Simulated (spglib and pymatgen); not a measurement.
```yaml
crystal:
  lattice:
    - [7.43424, 0.00000, 0.00000]
    - [0.00000, 6.21964, 0.00000]
    - [-3.55067, 0.00000, 6.74315]
  atoms:
    - { symbol: Ba, position: [0.86410, 0.24020, 0.60400] }
    - { symbol: Ba, position: [0.13590, 0.74020, 0.39600] }
    - { symbol: Ba, position: [0.30780, 0.24420, 0.14350] }
    - { symbol: Ba, position: [0.69220, 0.74420, 0.85650] }
    - { symbol: Nd, position: [0.40190, 0.23880, 0.66400] }
    - { symbol: Nd, position: [0.59810, 0.73880, 0.33600] }
    - { symbol: Al, position: [0.16830, 0.72700, 0.83650] }
    - { symbol: Al, position: [0.83170, 0.22700, 0.16350] }
    - { symbol: O, position: [0.49940, 0.50200, 0.51180] }
    - { symbol: O, position: [0.50060, 0.00200, 0.48820] }
    - { symbol: O, position: [0.09320, 0.26030, 0.34430] }
    - { symbol: O, position: [0.90680, 0.76030, 0.65570] }
    - { symbol: O, position: [0.69490, 0.42440, 0.22530] }
    - { symbol: O, position: [0.30510, 0.92440, 0.77470] }
    - { symbol: O, position: [0.22460, 0.75210, 0.09040] }
    - { symbol: O, position: [0.77540, 0.25210, 0.90960] }
    - { symbol: O, position: [0.76490, 0.96290, 0.20710] }
    - { symbol: O, position: [0.23510, 0.46290, 0.79290] }
```

Compute the reciprocal basis b1, b2, b3 (a_i·b_j = 2π δ_ij).

rows in 1/Å:
```
0.8452  0.0000  0.4450
0.0000  1.0102  0.0000
0.0000  0.0000  0.9318
```

Zone volume 0.7956 Å⁻³.

Reduce the Γ-centred 4×4×4 Monkhorst–Pack mesh by symmetry and time reversal: how many points are left?

30 of 64.

The structure is the DFT-relaxed one (GGA, GGA+U or r2SCAN) of Materials Project entry mp-555284. (spglib and pymatgen; tolerance 0.01 Å.)
